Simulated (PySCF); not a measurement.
Gas-phase reaction: 3 CH₂Cl + H = 3 HCl + C₃H₄ (allene)

Method: PySCF energies (xtb for GFN2) plus ideal-gas RRHO corrections (1 bar). † marks an energy on the PBE0/def2-TZVP geometry and frequencies; other levels use their own. CCSD(T) freezes the core. 6-31G* has spherical d functions here. Open shells (unrestricted): CH₂Cl (multiplicity 2), H (multiplicity 2); the rest are closed-shell singlets. GFN2 has no spin-polarisation term. B3LYP is the form with VWN-RPA correlation. CH₂Cl: computed as isolated molecules; such fragments, hydroxides, amides, oligomers or adducts are transient or little studied in the gas. CCSD(T) isn't extrapolated to the basis-set limit; its ΔH°(298 K) is -648.5 kJ in def2-SVP and -647.1 kJ in def2-TZVPP. The harmonic model lacks anharmonicity and excited electronic states, which grow with temperature; levels with a mode under 35 cm⁻¹ are left out. Warning, point group unlike the PBE0 one: CH₂Cl (B3LYP/6-31G*).

ΔH° and ΔS° at 298 K: B3LYP/6-31G* -586 kJ, -79 J/K; B3LYP/def2-TZVP† -624 kJ, -51 J/K; CCSD(T)/def2-TZVPP† -647 kJ, -51 J/K; GFN2-xTB -728 kJ, -63 J/K.

Problem. With the heat capacities included, give log10 K (1 bar) at 600, 1200, 1600, 2000, 2500 K from B3LYP/6-31G*, B3LYP/def2-TZVP†, CCSD(T)/def2-TZVPP†, GFN2-xTB.

Solution. 
```json
[
 {"T (K)": "600", "B3LYP/6-31G*": "46.7", "B3LYP/def2-TZVP†": "51.5", "CCSD(T)/def2-TZVPP†": "53.6", "GFN2-xTB": "59.9"},
 {"T (K)": "1200", "B3LYP/6-31G*": "21.0", "B3LYP/def2-TZVP†": "24.1", "CCSD(T)/def2-TZVPP†": "25.1", "GFN2-xTB": "28.0"},
 {"T (K)": "1600", "B3LYP/6-31G*": "14.5", "B3LYP/def2-TZVP†": "17.2", "CCSD(T)/def2-TZVPP†": "18.0", "GFN2-xTB": "20.0"},
 {"T (K)": "2000", "B3LYP/6-31G*": "10.6", "B3LYP/def2-TZVP†": "13.1", "CCSD(T)/def2-TZVPP†": "13.7", "GFN2-xTB": "15.2"},
 {"T (K)": "2500", "B3LYP/6-31G*": "7.5", "B3LYP/def2-TZVP†": "9.8", "CCSD(T)/def2-TZVPP†": "10.3", "GFN2-xTB": "11.3"}
]
```
